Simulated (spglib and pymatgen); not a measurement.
Consider the following.

```
CELL_PARAMETERS angstrom
      4.80378    -6.74422     0.00000
      4.80378     6.74422     0.00000
     -4.77889     0.00000     6.83700
ATOMIC_POSITIONS crystal
  Eu 0.99826 0.63852 0.49322
  Eu 0.63852 0.99826 0.99322
  Eu 0.50469 0.50583 0.14808
  Eu 0.50583 0.50469 0.64808
  Eu 0.35692 0.85250 0.35916
  Eu 0.85250 0.35692 0.85916
  Dy 0.14255 0.99887 0.99866
  Dy 0.99887 0.14255 0.49866
  Sb 0.35839 0.12537 0.74881
  Sb 0.12537 0.35839 0.24881
  Sb 0.76965 0.88697 0.63298
  Sb 0.88697 0.76965 0.13298
  Sb 0.23994 0.62154 0.86912
  Sb 0.62154 0.23994 0.36912
```

Task: Find the space group, the conventional cell and the occupied Wyckoff positions.

Result: Monoclinic, point group m, Pearson symbol mS28; the primitive cell holds 14 atoms. Sites, in one of the equivalent choices of origin:

Space group Cc (No. 9); a = 9.608 Å, b = 13.488 Å, c = 8.342 Å, α = γ = 90.00°, β = 124.95°

```
atom  site  symmetry       x       y       z
----  ----  --------  ------  ------  ------
Eu      4a         1  0.1816  0.1799  0.0068
Eu      4a         1  0.4947  0.0006  0.8519
Eu      4a         1  0.3953  0.2478  0.6408
Dy      4a         1  0.4293  0.4282  0.0013
Sb      4a         1  0.2581  0.3835  0.2512
Sb      4a         1  0.1717  0.0587  0.3670
Sb      4a         1  0.0693  0.6908  0.1309
```

Coordinates from mp-1225434 of the Materials Project (computed, not measured). By spglib and pymatgen, symprec 0.01 Å.
